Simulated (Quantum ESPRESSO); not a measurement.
Output of a Quantum ESPRESSO run (abridged):

```
     Message from routine setup:
     using ibrav=0 with symmetry is DISCOURAGED, use correct ibrav instead
     G-vector sticks info
     --------------------
     sticks:   dense  smooth     PW     G-vecs:    dense   smooth      PW
     Sum        1453     733    223                36325    12939    2133

     bravais-lattice index     =            0
     lattice parameter (alat)  =       7.2507  a.u.
     unit-cell volume          =     269.5450 (a.u.)^3
     number of atoms/cell      =            2
     number of atomic types    =            2
     number of electrons       =        26.00
     number of Kohn-Sham states=           17
     kinetic-energy cutoff     =      50.0000  Ry
     charge density cutoff     =     400.0000  Ry
     scf convergence threshold =      1.0E-10
     mixing beta               =       0.5000
     number of iterations used =            8  plain     mixing
     Exchange-correlation= PBESOL
                           (   1   4  10   8   0   0   0)

     crystal axes: (cart. coord. in units of alat)
               a(1) = (   0.000000   0.707107   0.707107 )
               a(2) = (   0.707107   0.000000   0.707107 )
               a(3) = (   0.707107   0.707107   0.000000 )

     reciprocal axes: (cart. coord. in units 2 pi/alat)
               b(1) = ( -0.707107  0.707107  0.707107 )
               b(2) = (  0.707107 -0.707107  0.707107 )
               b(3) = (  0.707107  0.707107 -0.707107 )

     ./Cu_pbe_v1.2.uspp.F.UPF
     Pseudo is Ultrasoft + core correction, Zval = 19.0
     Using radial grid of  867 points,  6 beta functions with:
     Q(r) pseudized with  8 coefficients,  rinner =    1.150   1.150   1.150
                                                       1.150   1.150

     ./cl_pbe_v1.4.uspp.F.UPF
     Pseudo is Ultrasoft + core correction, Zval =  7.0
     Using radial grid of  909 points,  6 beta functions with:
     Q(r) pseudized with  8 coefficients,  rinner =    1.300   1.300   1.300
                                                       1.300   1.300

     atomic species   valence    mass     pseudopotential
     Cu               19.00    63.54600     Cu( 1.00)
     Cl                7.00    35.45000     Cl( 1.00)

     24 Sym. Ops. (no inversion) found

   Cartesian axes

     site n.     atom                  positions (alat units)
         1        Cu     tau(   1) = (   0.0000000   0.0000000   0.0000000  )
         2        Cl     tau(   2) = (   0.3535534   0.3535534   0.3535534  )

   Crystallographic axes

     site n.     atom                  positions (cryst. coord.)
         1        Cu     tau(   1) = (  0.0000000  0.0000000  0.0000000  )
         2        Cl     tau(   2) = (  0.2500000  0.2500000  0.2500000  )

     number of k points=    16  Fermi-Dirac smearing, width (Ry)=  0.0015
                       cart. coord. in units 2pi/alat
        k(    1) = (   0.0000000   0.0000000   0.0000000), wk =   0.0092593
        k(    2) = (   0.1178511   0.1178511  -0.1178511), wk =   0.0740741
        k(    3) = (   0.2357023   0.2357023  -0.2357023), wk =   0.0740741
   [... 13 lines left out ...]

     Dense  grid:    36325 G-vectors     FFT dimensions: (  48,  48,  48)

     Smooth grid:    12939 G-vectors     FFT dimensions: (  36,  36,  36)

     Initial potential from superposition of free atoms

     starting charge      25.0000, renormalised to      26.0000

     negative rho (up, down):  1.569E-02 0.000E+00

     Self-consistent Calculation

     iteration #  1     ecut=    50.00 Ry     beta= 0.50
     Davidson diagonalization with overlap

---- Real-time Memory Report at c_bands before calling an iterative solver
           154 MiB given to the printing process from OS
            34 MiB allocation reported by mallinfo(arena+hblkhd)
------------------
     ethr =  1.00E-02,  avg # of iterations =  4.2

     negative rho (up, down):  1.486E-02 0.000E+00

     total energy              =    -435.98487213 Ry
     estimated scf accuracy    <       1.21186263 Ry

     iteration #  2     ecut=    50.00 Ry     beta= 0.50
     Davidson diagonalization with overlap

---- Real-time Memory Report at c_bands before calling an iterative solver
           172 MiB given to the printing process from OS
            50 MiB allocation reported by mallinfo(arena+hblkhd)
------------------
     ethr =  4.66E-03,  avg # of iterations =  3.1

     negative rho (up, down):  1.469E-02 0.000E+00

     total energy              =    -436.40573409 Ry
     estimated scf accuracy    <       1.81027554 Ry

     iteration #  3     ecut=    50.00 Ry     beta= 0.50
     Davidson diagonalization with overlap

---- Real-time Memory Report at c_bands before calling an iterative solver
           173 MiB given to the printing process from OS
            51 MiB allocation reported by mallinfo(arena+hblkhd)
------------------
     ethr =  4.66E-03,  avg # of iterations =  2.0

     negative rho (up, down):  1.465E-02 0.000E+00

     total energy              =    -436.57013732 Ry
     estimated scf accuracy    <       0.11733199 Ry

   [... 12 blocks of this kind left out ...]

     iteration # 16     ecut=    50.00 Ry     beta= 0.50
     Davidson diagonalization with overlap

---- Real-time Memory Report at c_bands before calling an iterative solver
           175 MiB given to the printing process from OS
            54 MiB allocation reported by mallinfo(arena+hblkhd)
------------------
     ethr =  2.25E-12,  avg # of iterations =  3.4

     negative rho (up, down):  1.433E-02 0.000E+00

     total energy              =    -436.61522869 Ry
     estimated scf accuracy    <          7.5E-09 Ry

     iteration # 17     ecut=    50.00 Ry     beta= 0.50
     Davidson diagonalization with overlap

---- Real-time Memory Report at c_bands before calling an iterative solver
           175 MiB given to the printing process from OS
            54 MiB allocation reported by mallinfo(arena+hblkhd)
------------------
     ethr =  2.25E-12,  avg # of iterations =  4.2

     negative rho (up, down):  1.433E-02 0.000E+00

     End of self-consistent calculation

          k = 0.0000 0.0000 0.0000 (  1639 PWs)   bands (ev):

  -104.0185 -61.4743 -61.4743 -61.4743 -10.0261   2.0600   2.0600   2.0600
     5.4692   5.4692   6.9601   6.9601   6.9601   7.3230  13.5214  13.5214
    13.5214

     occupation numbers
     1.0000   1.0000   1.0000   1.0000   1.0000   1.0000   1.0000   1.0000
     1.0000   1.0000   0.9999   0.9999   0.9999   0.0002   0.0000   0.0000
     0.0000

          k = 0.1179 0.1179-0.1179 (  1591 PWs)   bands (ev):

  -104.0185 -61.4744 -61.4743 -61.4743  -9.9204   1.5501   2.0667   2.0667
     5.4571   5.4571   6.4159   6.8350   6.8350   8.3493  13.0089  13.8385
    13.8385

     occupation numbers
     1.0000   1.0000   1.0000   1.0000   1.0000   1.0000   1.0000   1.0000
     1.0000   1.0000   1.0000   1.0000   1.0000   0.0000   0.0000   0.0000
     0.0000

   [... 14 blocks of this kind left out ...]

     the Fermi energy is     7.1526 ev

!    total energy              =    -436.61522869 Ry
     estimated scf accuracy    <          2.8E-11 Ry
     smearing contrib. (-TS)   =      -0.00000005 Ry
     internal energy E=F+TS    =    -436.61522864 Ry

     The total energy is F=E-TS. E is the sum of the following terms:
     one-electron contribution =    -388.51071981 Ry
     hartree contribution      =     203.78840998 Ry
     xc contribution           =     -47.76864192 Ry
     ewald contribution        =    -204.12427689 Ry

     convergence has been achieved in  17 iterations

     negative rho (up, down):  1.433E-02 0.000E+00

     Forces acting on atoms (cartesian axes, Ry/au):

     atom    1 type  1   force =     0.00000000    0.00000000    0.00000000
     atom    2 type  2   force =     0.00000000    0.00000000    0.00000000

     Total force =     0.000000     Total SCF correction =     0.000000

     negative rho (up, down):  1.433E-02 0.000E+00
          total   stress  (Ry/bohr**3)                   (kbar)     P=      -43.28
  -0.00029420   0.00000000   0.00000000          -43.28        0.00        0.00
   0.00000000  -0.00029420   0.00000000            0.00      -43.28        0.00
   0.00000000   0.00000000  -0.00029420            0.00        0.00      -43.28

   JOB DONE.
```

Problem. Write an input that gives this output.

Solution. Other spellings and defaults could give the same log, and not every line can be read from it. The input that was run (DFT, PBEsol, plane waves, SSSP 1.1.2 efficiency (PBE) pseudopotentials):

```fortran
&CONTROL
    calculation = 'scf'
    prefix = 'pwscf'
    outdir = './tmp/'
    pseudo_dir = './'
    verbosity = 'high'
    tprnfor = .true.
    tstress = .true.
/
&SYSTEM
    ibrav = 0
    nat = 2
    ntyp = 2
    ecutwfc = 50
    ecutrho = 400
    occupations = 'smearing'
    smearing = 'fermi-dirac'
    degauss = 0.00147
    input_dft = 'pbesol'
/
&ELECTRONS
    conv_thr = 1e-10
    mixing_beta = 0.5
/
ATOMIC_SPECIES
Cu    63.5460  Cu_pbe_v1.2.uspp.F.UPF
Cl    35.4500  cl_pbe_v1.4.uspp.F.UPF
ATOMIC_POSITIONS {crystal}
Cu    0.0000000000    0.0000000000    0.0000000000
Cl    0.2500000000    0.2500000000    0.2500000000
K_POINTS {automatic}
6 6 6  0 0 0
CELL_PARAMETERS {angstrom}
   0.0000000000     2.7131150000     2.7131150000
   2.7131150000     0.0000000000     2.7131150000
   2.7131150000     2.7131150000     0.0000000000
```

The starting cell has typed, rounded lattice constants, without a prior relaxation at this level. Its lattice was rescaled by up to half a per cent. With a pressure of about -4 GPa the cell is away from its equilibrium volume at this level.
